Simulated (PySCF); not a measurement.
Gas-phase reaction: 2 P + 3 SiH4 ⇌ 2 H3SiPH2 + SiH2

Method: PySCF energies plus ideal-gas RRHO corrections (1 bar). † marks an energy on the PBE0/def2-TZVP geometry and frequencies. CCSD(T) freezes the core. Open shells (unrestricted): P (multiplicity 4); the rest are closed-shell singlets. B3LYP is the form with VWN-RPA correlation. CCSD(T) isn't extrapolated to the basis-set limit; its ΔH°(298 K) is -263.9 kJ in def2-SVP and -343.3 kJ in def2-TZVPP. The harmonic model lacks anharmonicity and excited electronic states, which grow with temperature; levels with a mode under 35 cm⁻¹ are left out. Internal rotation in H3SiPH2 is treated as a harmonic vibration of one conformer, which makes the entropy rough.

ΔH° and ΔS° at 298 K: B3LYP/def2-TZVP† -388 kJ, -174 J/K; CCSD(T)/def2-TZVPP† -343 kJ, -174 J/K; HF/def2-TZVP† -70 kJ, -174 J/K; r2SCAN/def2-TZVP† -391 kJ, -174 J/K.

### Question
With the heat capacities included, give log10 K (1 bar) at 500, 600, 1000, 1200, 1600 K from B3LYP/def2-TZVP†, CCSD(T)/def2-TZVPP†, HF/def2-TZVP†, r2SCAN/def2-TZVP†.

### Answer
```csv
T (K),B3LYP/def2-TZVP†,CCSD(T)/def2-TZVPP†,HF/def2-TZVP†,r2SCAN/def2-TZVP†
500,31.5,26.8,-1.7,31.8
600,24.8,20.9,-2.9,25.1
1000,11.5,9.1,-5.2,11.6
1200,8.1,6.2,-5.7,8.3
1600,4.0,2.6,-6.4,4.1
```
